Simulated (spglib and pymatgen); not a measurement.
**TiPO$_{4}$ structure problem**

Space group Cmcm (No. 63); a = 5.2834 Å, b = 8.0454 Å, c = 6.5907 Å, α = β = γ = 90.00°

```
atom  site  symmetry       x       y       z
----  ----  --------  ------  ------  ------
Ti      4a     2/m..  0.0000  0.0000  0.0000
P       4c       m2m  0.0000  0.3458  0.2500
O       8f       m..  0.0000  0.2382  0.0580
O       8g       ..m  0.2446  0.4568  0.2500
```

**Question.** Which lines does a powder of this crystal give with Mo Kα radiation (λ = 0.71073 Å)?

**Answer.** Simulated powder pattern, Mo Kα, λ = 0.71073 Å (kinematic, ideal powder, no thermal factors, no anomalous dispersion; the 30 strongest lines at most, above 1 %, up to 2θ = 45°):

```json
[
 {"2θ (°)": "9.23", "I/Imax (%)": "29", "hkl": "(110)"},
 {"2θ (°)": "10.14", "I/Imax (%)": "12", "hkl": "(020)"},
 {"2θ (°)": "11.12", "I/Imax (%)": "59", "hkl": "(111)"},
 {"2θ (°)": "11.88", "I/Imax (%)": "34", "hkl": "(021)"},
 {"2θ (°)": "15.46", "I/Imax (%)": "100", "hkl": "(112)+(200)"},
 {"2θ (°)": "17.09", "I/Imax (%)": "29", "hkl": "(130)"},
 {"2θ (°)": "19.86", "I/Imax (%)": "21", "hkl": "(202)"},
 {"2θ (°)": "20.35", "I/Imax (%)": "8.9", "hkl": "(040)"},
 {"2θ (°)": "21.24", "I/Imax (%)": "7.6", "hkl": "(023)"},
 {"2θ (°)": "22.34", "I/Imax (%)": "21", "hkl": "(222)"},
 {"2θ (°)": "23.89", "I/Imax (%)": "14", "hkl": "(042)"},
 {"2θ (°)": "24.65", "I/Imax (%)": "5.0", "hkl": "(311)"},
 {"2θ (°)": "24.91", "I/Imax (%)": "12", "hkl": "(004)"},
 {"2θ (°)": "26.42", "I/Imax (%)": "6.0", "hkl": "(241)"},
 {"2θ (°)": "26.70", "I/Imax (%)": "4.4", "hkl": "(150)"},
 {"2θ (°)": "26.95", "I/Imax (%)": "12", "hkl": "(312)"},
 {"2θ (°)": "26.96", "I/Imax (%)": "4.9", "hkl": "(024)"},
 {"2θ (°)": "27.94", "I/Imax (%)": "7.3", "hkl": "(330)"},
 {"2θ (°)": "28.58", "I/Imax (%)": "26", "hkl": "(242)"},
 {"2θ (°)": "29.52", "I/Imax (%)": "7.7", "hkl": "(152)"},
 {"2θ (°)": "30.37", "I/Imax (%)": "12", "hkl": "(134)"},
 {"2θ (°)": "31.21", "I/Imax (%)": "8.0", "hkl": "(400)"},
 {"2θ (°)": "31.89", "I/Imax (%)": "4.6", "hkl": "(243)"},
 {"2θ (°)": "32.68", "I/Imax (%)": "4.3", "hkl": "(115)"},
 {"2θ (°)": "32.75", "I/Imax (%)": "4.3", "hkl": "(153)"},
 {"2θ (°)": "37.78", "I/Imax (%)": "6.0", "hkl": "(334)"},
 {"2θ (°)": "39.69", "I/Imax (%)": "4.7", "hkl": "(442)"},
 {"2θ (°)": "40.34", "I/Imax (%)": "4.2", "hkl": "(404)"},
 {"2θ (°)": "41.70", "I/Imax (%)": "5.0", "hkl": "(512)+(424)"},
 {"2θ (°)": "42.36", "I/Imax (%)": "5.2", "hkl": "(226)"}
]
```

Structure: Materials Project mp-5839, relaxed with DFT. (spglib and pymatgen; tolerance 0.01 Å.)
